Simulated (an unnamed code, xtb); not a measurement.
System: H₂N (cation, charge +1), triplet: symmetric bend, bond length relaxed. Scanned: H-N-H angle. Other coordinates (N-H bond length) were minimised at PBE0/def2-TZVP.

Cartesian coordinates as functions of the variables (Å; names that start with a are angles):
```
N  0  0  0
H  r*sin(a/2)  0  r*cos(a/2)
H  -r*sin(a/2)  0  r*cos(a/2)
```

- MP2/aug-cc-pVDZ = MP2 on UHF/aug-cc-pVDZ, frozen core run with the unnamed code
- UHF/aug-cc-pVDZ (unnamed code)
- CCSD(T)/aug-cc-pVDZ = CCSD(T) on UHF/aug-cc-pVDZ, frozen core (unnamed code)
- GFN1-xTB (xtb)
- MRCISD+Q/aug-cc-pVDZ = FIC MRCISD+Q on CASSCF(6,6)/aug-cc-pVDZ, frozen core (unnamed code)
- FCI/aug-cc-pVDZ = full CI/aug-cc-pVDZ, frozen core run with the unnamed code

Energies in kcal/mol, each method relative to its own lowest point.

| a / ° | MP2/aug-cc-pVDZ | UHF/aug-cc-pVDZ | CCSD(T)/aug-cc-pVDZ | GFN1-xTB | MRCISD+Q/aug-cc-pVDZ | FCI/aug-cc-pVDZ |
|---|---|---|---|---|---|---|
| 171.37 | 1.0 | 0.9 | 0.8 | 0.1 | 0.7 | 0.8 |
| 162.45 | 0.5 | 0.4 | 0.3 | 0.0 | 0.3 | 0.4 |
| 149.08 | 0.0 | 0.0 | 0.0 | 0.1 | 0.0 | 0.0 |
| 140.29 | 0.5 | 0.6 | 0.6 | 0.7 | 0.6 | 0.6 |
| 127.98 | 3.2 | 3.5 | 3.3 | 2.8 | 3.4 | 3.3 |
| 122.43 | 5.4 | 5.9 | 5.6 | 4.3 | 5.7 | 5.6 |
| 107.95 | 15.0 | 16.1 | 15.1 | 10.7 | 15.1 | 15.0 |
| 101.38 | 21.3 | 22.8 | 21.3 | 15.0 | 21.4 | 21.3 |
| 87.70 | 39.1 | 41.8 | 39.0 | 27.3 | 39.0 | 38.9 |
| 78.51 | — | — | — | — | — | 54.7 |

Dashes: no converged value, or the column stops at the first point that the program doubted or that broke a chosen test of continuity, which isn't proof of a fault.

The scan ran from 180.0 to 60.0; beyond the range shown the relaxed coordinates jump or full CI changes its symmetry label.
